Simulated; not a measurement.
Band structure of Ca3P2O8 (P1, 13 atoms in the cell).

```yaml
crystal:
  lattice:
    - [2.62435, 1.51517, 6.22450]
    - [-2.62435, 1.51517, 6.22450]
    - [0.00000, -3.03034, 6.22450]
  atoms:
    - { symbol: Ca, position: [0.00999, 0.00429, 0.98876] }
    - { symbol: Ca, position: [0.20194, 0.21596, 0.19876] }
    - { symbol: Ca, position: [0.80003, 0.78368, 0.80403] }
    - { symbol: P, position: [0.39862, 0.40772, 0.40164] }
    - { symbol: P, position: [0.59583, 0.59358, 0.60108] }
    - { symbol: O, position: [0.32595, 0.32483, 0.32234] }
    - { symbol: O, position: [0.67576, 0.68673, 0.67254] }
    - { symbol: O, position: [0.27101, 0.74021, 0.28486] }
    - { symbol: O, position: [0.27050, 0.26812, 0.75527] }
    - { symbol: O, position: [0.73688, 0.28224, 0.27613] }
    - { symbol: O, position: [0.72582, 0.24153, 0.73841] }
    - { symbol: O, position: [0.25313, 0.73638, 0.71311] }
    - { symbol: O, position: [0.73455, 0.71472, 0.24308] }
```

Computed with LDA (PW92), default PAW files made with PBE (plane waves).

Settings: basis.ecutwfc = 420 eV; kpoints.mp_grid.grid = 7 7 7; hamiltonian.xc = lda; hamiltonian.pseudopotentials = {kind: paw} (the program's default PAW files); scf.occupations.method = cold; scf.occupations.width = 0.136 eV; kpoints.band_path.path = [[0.0, 0.0, 0.0], [0.5, 0.0, 0.0], [0.5, 0.20616893, -0.20616893]]; kpoints.band_path.npoints = 10.

The starting cell comes from a database of published, mostly measured structures (it also holds non-ambient and calculated ones), without a prior relaxation at this level. Its atoms were displaced at random from the sites of space group no. 166.

Task: Predict the gap along the standard path and the places of the band edges.

Result: The gap along the path is 5.27 eV, direct at Γ to within 0.01 eV.

Levels in eV from the top of the valence band on the path, bands 41 to 48:
| point | 41 | 42 | 43 | 44 | 45 | 46 | 47 | 48 |
|---|---|---|---|---|---|---|---|---|
| Γ | -0.58 | -0.42 | -0.31 | 0.00 | 5.27 | 5.73 | 5.76 | 6.89 |
| L | -0.71 | -0.60 | -0.53 | -0.25 | 6.30 | 6.39 | 6.57 | 6.79 |
| B1 | -0.83 | -0.57 | -0.48 | -0.38 | 6.05 | 6.53 | 6.64 | 6.95 |

Keys are those of the program.
